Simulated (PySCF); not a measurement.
Isomers of C2H5B. Isolated molecules, 0 K electronic values unless said otherwise. One relaxed conformer stands for each flexible species; it need not be the lowest. Strings in code marks are SMILES.

Calculation: B3LYP-D3(BJ)/def2-TZVP (PySCF). B3LYP has the VWN-RPA correlation part, as in Gaussian. 

```csv
species,HOMO (eV),dipole moment (D),LUMO (eV)
`[H]/B=C/C`,___,___,-1.60
`C=BC`,-5.97,1.72,-0.91
`BC=C`,-8.25,–,-2.30
`C1BC1`,-7.23,0.20,-1.51
```

Q: What belongs in the gaps?

A: 
- `[H]/B=C/C`, HOMO (eV): -6.07
- `[H]/B=C/C`, dipole moment (D): 0.21
